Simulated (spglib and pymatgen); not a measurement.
## LiFe(MoO$_{4}$)$_{2}$: a form to analyse

```cif
data_Fe2Li2Mo4O16
_chemical_formula_sum 'Li2 Fe2 Mo4 O16'
_space_group_name_H-M_alt 'P-1'
_space_group_IT_number 2
_space_group_name_Hall '-P 1'
_cell_length_a 6.86802
_cell_length_b 7.26151
_cell_length_c 7.48814
_cell_angle_alpha 91.015
_cell_angle_beta 110.175
_cell_angle_gamma 105.011
loop_
_space_group_symop_operation_xyz
  'x, y, z'
  '-x, -y, -z'
loop_
_atom_site_label
_atom_site_type_symbol
_atom_site_symmetry_multiplicity
_atom_site_Wyckoff_symbol
_atom_site_fract_x
_atom_site_fract_y
_atom_site_fract_z
_atom_site_occupancy
Li1 Li 2 i 0.77320 0.44900 0.25250 1
Fe1 Fe 2 i 0.40360 0.10090 0.31910 1
Mo1 Mo 2 i 0.17830 0.03400 0.78460 1
Mo2 Mo 2 i 0.33320 0.57730 0.28690 1
O1 O 2 i 0.57530 0.15980 0.61090 1
O2 O 2 i 0.24160 0.04080 0.03850 1
O3 O 2 i 0.28100 0.27160 0.74060 1
O4 O 2 i 0.11140 0.04930 0.34310 1
O5 O 2 i 0.68930 0.13180 0.27490 1
O6 O 2 i 0.48130 0.38660 0.34380 1
O7 O 2 i 0.09430 0.48690 0.33100 1
O8 O 2 i 0.25310 0.57620 0.03960 1
```

Problem. With the formal charges Li +1, Fe +3, Mo +6, O -2, give the electrostatic site potentials and the Ewald energy per formula unit.

Solution. Ewald energy -625.29 eV per LiFe(MoO4)2 (-60331 kJ/mol). Potentials: Li (2i) -20.23 V, Fe (2i) -35.49 V, Mo (2i at 0.178, 0.034, 0.785) -57.58 V, Mo (2i at 0.333, 0.577, 0.287) -58.65 V, O (2i at 0.575, 0.160, 0.611) 27.98 V, O (2i at 0.242, 0.041, 0.038) 28.52 V, O (2i at 0.281, 0.272, 0.741) 26.85 V, O (2i at 0.111, 0.049, 0.343) 28.02 V, O (2i at 0.689, 0.132, 0.275) 26.22 V, O (2i at 0.481, 0.387, 0.344) 27.97 V, O (2i at 0.094, 0.487, 0.331) 23.44 V, O (2i at 0.253, 0.576, 0.040) 24.24 V (zero of potential: the cell average). This is the point-charge term alone, without repulsion, polarisation or covalency.

Structure: Materials Project mp-561087, relaxed with DFT. Worked out with spglib and pymatgen to 0.01 Å.
